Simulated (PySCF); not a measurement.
Vertical excitations of a molecule C2H4ClFOSi from TDDFT-PBE/def2-SVPD (PySCF), as energy in eV (oscillator strength): 4.07 (0.002), 5.56 (0.004), 5.69 (0.002), 5.79 (0.019), 6.16 (0.008), 6.30 (0.014), 6.72 (0.005), 6.89 (0.041), 6.97 (0.030), 7.19 (0.072). Lowest triplet (TDA): 3.48 eV. Geometry optimised at PBE0-D3(BJ)/def2-SVP. Other conformers were not sampled.

### Question
Which molecule gave these data?
A. O=C[C@H](F)[SiH2]Cl
B. C=C[Si@](O)(F)Cl
C. C=C(Cl)[Si@@H](O)F
D. O=CC[Si@@H](F)Cl

### Answer
D, O=CC[Si@@H](F)Cl
